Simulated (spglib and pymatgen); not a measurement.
Simulated powder pattern, Fe Kα, λ = 1.93735 Å (kinematic, ideal powder, no thermal factors, no anomalous dispersion; the 14 strongest lines at most, above 1 %, up to 2θ = 90°):

| 2θ (°) | I/Imax (%) |
|---|---|
| 33.06 | 29 |
| 36.96 | 28 |
| 38.02 | 100 |
| 50.42 | 26 |
| 59.06 | 32 |
| 67.30 | 26 |
| 69.38 | 3.7 |
| 71.75 | 26 |
| 72.42 | 17 |
| 78.69 | 3.3 |
| 81.30 | 6.6 |
| 88.04 | 3.1 |

Pick the candidate that matches the pattern.
A) La2O3, P-3m1 (No. 164), a = b = 3.9308 Å, c = 6.1120 Å, α = β = 90.00°, γ = 120.00°
B) LaRh, Cmcm (No. 63), a = 3.9652 Å, b = 11.4845 Å, c = 4.1476 Å, α = β = γ = 90.00°
C) MgO, Fm-3m (No. 225), a = b = c = 4.1940 Å, α = β = γ = 90.00°
D) LaBr2, P6₃/mmc (No. 194), a = b = 4.1369 Å, c = 15.2666 Å, α = β = 90.00°, γ = 120.00°

A, La2O3, P-3m1 (No. 164), a = b = 3.9308 Å, c = 6.1120 Å, α = β = 90.00°, γ = 120.00°

Other candidates: LaBr2, DFT-relaxed, Materials Project mp-28572; LaRh, DFT-relaxed, Materials Project mp-1002107; MgO, DFT-relaxed, Materials Project mp-1265.

The structure is the DFT-relaxed one (GGA, GGA+U or r2SCAN) of Materials Project entry mp-1968. Worked out with spglib and pymatgen to 0.01 Å.
